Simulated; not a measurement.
Time series of an NVE run of Li2O (antifluorite type), cell Li64O32, started from the crystal [in the run: it stayed crystalline; density 2.02 g/cm³]. Level of theory: r2SCAN (plane waves, PAW). Free energies are counted from the first row's. On the run's last frame a denser k-mesh moved the forces by 0.002 eV/Å rms, the static pressure by -0.04 GPa and the free energy by -2 meV/atom, which is about how far such values are converged.

```
t (fs)  F − F0 (eV)  E_kin (eV)  P (GPa)  gap at the supercell's Γ (eV)
------  -----------  ----------  -------  -----------------------------
0.0           0.000       4.166    -0.32                           5.53
48.0          0.396       3.771    -0.33                           5.50
96.0          0.705       3.463    -0.34                           5.43
144.0         0.666       3.503    -0.29                           5.44
192.0         0.876       3.295    -0.34                           5.33
240.0         1.040       3.130    -0.26                           5.39
288.0         0.722       3.447    -0.37                           5.40
336.0         0.751       3.418    -0.27                           5.49
384.0         0.916       3.254    -0.21                           5.35
432.0         0.482       3.686    -0.25                           5.54
480.0         0.293       3.874    -0.40                           5.48
528.0         0.472       3.695    -0.16                           5.48
576.0         0.463       3.704    -0.24                           5.47
624.0         0.621       3.547    -0.27                           5.38
672.0         0.268       3.900    -0.45                           5.43
720.0         0.845       3.325    -0.21                           5.45
768.0         0.792       3.378    -0.26                           5.41
816.0         0.840       3.329    -0.12                           5.45
864.0         0.573       3.597    -0.28                           5.42
912.0         0.724       3.444    -0.25                           5.52
960.0         0.480       3.688    -0.47                           5.48
1008.0        0.550       3.617    -0.21                           5.55
1056.0        0.475       3.693    -0.41                           5.50
1104.0        1.204       2.966    -0.15                           5.53
1152.0        0.610       3.558    -0.32                           5.55
1200.0        0.445       3.723    -0.31                           5.47
1248.0        0.174       3.992    -0.55                           5.52
1296.0        0.208       3.957    -0.37                           5.49
1344.0        0.585       3.582    -0.11                           5.53
1392.0        0.464       3.703    -0.30                           5.56
1440.0        0.592       3.576    -0.28                           5.55
```

**Question.** Estimate the mean temperature and pressure of the run and judge its energy conservation.

**Answer.** With 3N − 3 = 285 degrees of freedom, T = 2⟨E_kin⟩/((3N − 3)k_B) = 290 K over all steps; mean pressure -0.27 ± 0.01 GPa; F + E_kin drifts by -0.01 meV/atom per ps, negligible against the kinetic energy of 37 meV/atom. The gap at the supercell's Γ point averages 5.48 eV.
